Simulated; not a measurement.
Dissociation curve of PH (anion, charge -1), lowest doublet found (which spin is the ground state isn't settled by this scan).

- CASSCF(7,5)/aug-cc-pVDZ

The active space was taken from AVAS on the full valence shells. The lowest solution found at each distance is kept, so the active orbitals can change their character along the curve. Natural occupation numbers of the active orbitals:

```csv
R / Å,occupations
1.00,2.00 2.00 1.98 1.00 0.02
1.07,2.00 2.00 1.99 1.00 0.02
1.15,2.00 1.99 1.99 1.00 0.02
1.19,2.00 2.00 1.99 1.00 0.02
1.26,2.00 2.00 1.98 1.00 0.02
1.30,2.00 2.00 1.98 1.00 0.02
1.35,2.00 2.00 1.98 1.00 0.02
1.40,2.00 2.00 1.98 1.00 0.03
1.44,2.00 2.00 1.97 1.00 0.03
1.49,2.00 2.00 1.97 1.00 0.03
1.55,2.00 2.00 1.97 1.00 0.04
1.64,2.00 2.00 1.96 1.00 0.05
1.73,2.00 2.00 1.95 1.00 0.06
1.85,2.00 2.00 1.93 1.00 0.07
2.00,2.00 2.00 1.90 1.00 0.10
2.21,2.00 2.00 1.85 1.00 0.15
2.45,2.00 2.00 1.79 1.00 0.22
2.72,2.00 2.00 1.68 1.00 0.32
3.06,2.00 2.00 1.52 1.00 0.48
```

Where the anion isn't bound against loss of the electron, the finite basis alone holds it.
